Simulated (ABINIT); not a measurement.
An input for ABINIT 10.8.3 (AlP (F-43m)):

```
acell 3*1.0 Angstrom
rprim 
  -0.000000000000 2.736483713000 2.736483713000
  2.736483713000 -0.000000000000 2.736483713000
  2.736483713000 2.736483713000 -0.000000000000
ntypat 2
znucl 13 15
natom 2
typat 1 2
xred 
  0.000000000000 0.000000000000 0.000000000000
  0.750000000000 0.750000000000 0.750000000000
pp_dirpath "pseudos"
pseudos "Al.upf, P.upf"
ecut 18
ngkpt 4 4 4
nshiftk 1
shiftk 0 0 0
kptopt 1
chksymbreak 0
istwfk *1
occopt 1
irdwfk 1
optdriver 4
nband 192
gwcalctyp 28
ecutsigx 18
symsigma 0
nkptgw 8
kptgw 
  0.0000000000 0.0000000000 0.0000000000
  0.2500000000 0.0000000000 0.0000000000
  0.5000000000 0.0000000000 0.0000000000
  0.2500000000 0.2500000000 0.0000000000
  0.5000000000 0.2500000000 0.0000000000
  -0.2500000000 0.2500000000 0.0000000000
  0.5000000000 0.5000000000 0.0000000000
  -0.2500000000 0.5000000000 0.2500000000
bdgw 
  1 11
  1 11
  1 11
  1 11
  1 11
  1 11
  1 11
  1 11
ecuteps 8
irdscr 1
ppmodel 1
irdqps 1
rhoqpmix 0.3
indata_prefix "in"
outdata_prefix "out"
tmpdata_prefix "tmp"
```

```sh
OMP_NUM_THREADS=1 mpirun -n 8 abinit run.abi > log
```

**Question.** How long will it take on 8 MPI ranks of Intel Xeon 6975P-C (Granite Rapids), shared host, and how much memory?

It took 2.5 min; on shared hardware allow 75 s to 5 min. Peak host memory was 1.5 GiB.

[Paths, hosts, dates, memory and timing lines, banners, echoed tables and standing remarks are left out of the program output.]

[Logs are printed without paths, hosts, clocks, repeated set-up lines and the standing remarks that a program may print on its own settings, such as how far it seeks lower states.]

[Runs of the session that timed out or met a known fault of the program may be left out.]

[Hosts, paths, dates, database ids (printed as entryN), source tags and the programs' standing remarks are cut or masked in the printed files.]

[G0W0 gaps are taken among the corrected bands and points alone; a level outside them can change the order at an edge.]

[Where the unnamed code stands beside ABINIT at settings called matched, ABINIT's density can come from a denser mesh and the files from another edition; pairs whose starting gaps differed by over 0.03 eV were left out, so agreement reads better than it is.]
